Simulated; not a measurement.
C$_{2}$HF$_{4}$ (SMILES F[C](F)C(F)F), doublet, geometry from GFN2-xTB. Base run: the program with B3LYP/3-21G.

Here is a job for the program.
Input for the program:
```yaml
crystal:
  periodic: [false, false, false]
  atoms:
    - {symbol: F, position_ang: [1.26069219, -1.28791003, -0.57139161]}
    - {symbol: C, position_ang: [0.71365251, -0.11696137, -0.25645719]}
    - {symbol: F, position_ang: [1.41803880, 0.50283064, 0.67697664]}
    - {symbol: C, position_ang: [-0.78105306, -0.04547881, -0.23700828]}
    - {symbol: F, position_ang: [-1.28149873, -0.15724681, 1.02186954]}
    - {symbol: F, position_ang: [-1.21787451, 1.14470405, -0.70291554]}
    - {symbol: H, position_ang: [-1.20981635, -0.84675939, -0.86005854]}
basis:
  gaussian:
    orbitals: 3-21G.json
hamiltonian:
  xc: b3lyp
magnetization: {spin_polarized: true, initial_magnetization: 1}
```
The basis file holds 3-21G in the JSON format of the Basis Set Exchange.

The base run was repeated with changes; each row names its change, and settings that it needs were set with it.

```json
[
 {"change": "base", "ΔE vs base (kcal/mol)": "0.000"},
 {"change": "final_grid = 6, 12, 29", "ΔE vs base (kcal/mol)": "0.003"},
 {"change": "point_charge = charge:0.5 position_ang:-4.6548, 1.224, -1.511", "ΔE vs base (kcal/mol)": "-0.363"},
 {"change": "point_charge = charge:1.0 position_ang:2.3631, 3.4509, 2.071", "ΔE vs base (kcal/mol)": "-3.53"},
 {"change": "accuracy = high", "ΔE vs base (kcal/mol)": "0.002"},
 {"change": "final_grid = 10, 20, 41", "ΔE vs base (kcal/mol)": "0.000"},
 {"change": "point_charge = charge:-1.0 position_ang:2.7594, -3.8182, -1.4398", "ΔE vs base (kcal/mol)": "-1.52"},
 {"change": "lower_state_search = off", "ΔE vs base (kcal/mol)": "0.000"},
 {"change": "fitting.mean_field = def2-universal-JKFIT", "ΔE vs base (kcal/mol)": "-0.150"},
 {"change": "forces = on", "ΔE vs base (kcal/mol)": "0.000"},
 {"change": "final_grid = 4, 8, 17", "ΔE vs base (kcal/mol)": "-0.031"}
]
```
